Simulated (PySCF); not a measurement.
Gas-phase reaction: CH3SH + 2 C3H4 (propyne) ⇌ CS + 6 CH2

Computed with PySCF and rigid-rotor harmonic-oscillator thermochemistry at 1 bar. † marks an energy on the PBE0/def2-TZVP geometry and frequencies; other levels use their own. MP2 and CCSD(T) freeze the core. Open shells (unrestricted): CH2 (multiplicity 3); the rest are closed-shell singlets. MP2 isn't extrapolated to the basis-set limit; its ΔH°(298 K) is 2200.2 kJ in def2-SVP and 2290.0 kJ in def2-TZVPP. CCSD(T) isn't extrapolated to the basis-set limit; its ΔH°(298 K) is 2138.8 kJ in def2-SVP and 2205.3 kJ in def2-TZVPP. The harmonic model lacks anharmonicity and excited electronic states, which grow with temperature; levels with a mode under 35 cm⁻¹ are left out. Internal rotation in CH3SH is treated as a harmonic vibration of one conformer, which makes the entropy rough. Warning, large T1 diagnostic: CS (CCSD(T)/def2-TZVPP†).

```json
[
 {"level": "CCSD(T)/def2-TZVPP†", "ΔE electronic, kJ": "2307", "ΔH°(298 K), kJ": "2205", "ΔS°(298 K), J/K": "636", "ΔG°(600 K), kJ": "1818"},
 {"level": "MP2/def2-TZVPP†", "ΔE electronic, kJ": "2392", "ΔH°(298 K), kJ": "2290", "ΔS°(298 K), J/K": "636", "ΔG°(600 K), kJ": "1903"},
 {"level": "PBE/def2-SVP", "ΔE electronic, kJ": "2418", "ΔH°(298 K), kJ": "2321", "ΔS°(298 K), J/K": "635", "ΔG°(600 K), kJ": "1935"},
 {"level": "PBE/def2-TZVP†", "ΔE electronic, kJ": "2398", "ΔH°(298 K), kJ": "2296", "ΔS°(298 K), J/K": "636", "ΔG°(600 K), kJ": "1909"},
 {"level": "PBE0/def2-QZVP†", "ΔE electronic, kJ": "2338", "ΔH°(298 K), kJ": "2236", "ΔS°(298 K), J/K": "636", "ΔG°(600 K), kJ": "1849"},
 {"level": "PBE0/def2-SVP†", "ΔE electronic, kJ": "2350", "ΔH°(298 K), kJ": "2248", "ΔS°(298 K), J/K": "636", "ΔG°(600 K), kJ": "1861"}
]
```
ΔH° is lowest at CCSD(T)/def2-TZVPP† and highest at PBE/def2-SVP. No reference value is set beside these.
